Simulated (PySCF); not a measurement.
Gas-phase reaction: 2 N + trisilylamine + 3 NH3 ⇌ 3 SiH2(NH2)2

Computed with PySCF and rigid-rotor harmonic-oscillator thermochemistry at 1 bar. † marks an energy on the PBE0/def2-TZVP geometry and frequencies; other levels use their own. 6-31G* has spherical d functions here. Open shells (unrestricted): N (multiplicity 4); the rest are closed-shell singlets. B3LYP is the form with VWN-RPA correlation. No R ln 2 is added for the mirror-image form of SiH2(NH2)2. SiH2(NH2)2: computed as isolated molecules; such fragments, hydroxides, amides, oligomers or adducts are transient or little studied in the gas. The harmonic model lacks anharmonicity and excited electronic states, which grow with temperature; levels with a mode under 35 cm⁻¹ are left out. Internal rotation in trisilylamine, SiH2(NH2)2 is treated as a harmonic vibration of one conformer, which makes the entropy rough.

ΔH° and ΔS° at 298 K: B3LYP/6-31G* -1118 kJ, -388 J/K; B3LYP/def2-TZVP† -1178 kJ, -381 J/K; BLYP/def2-TZVP† -1192 kJ, -381 J/K.

Problem. With the heat capacities included, give log10 K (1 bar) at 600, 1200, 1400, 1600, 2000 K from B3LYP/6-31G*, B3LYP/def2-TZVP†, BLYP/def2-TZVP†.

Solution. 
| T (K) | B3LYP/6-31G* | B3LYP/def2-TZVP† | BLYP/def2-TZVP† |
|---|---|---|---|
| 600 | 77.1 | 82.7 | 83.9 |
| 1200 | 28.7 | 31.7 | 32.3 |
| 1400 | 21.8 | 24.4 | 24.9 |
| 1600 | 16.7 | 19.0 | 19.4 |
| 2000 | 9.5 | 11.5 | 11.8 |
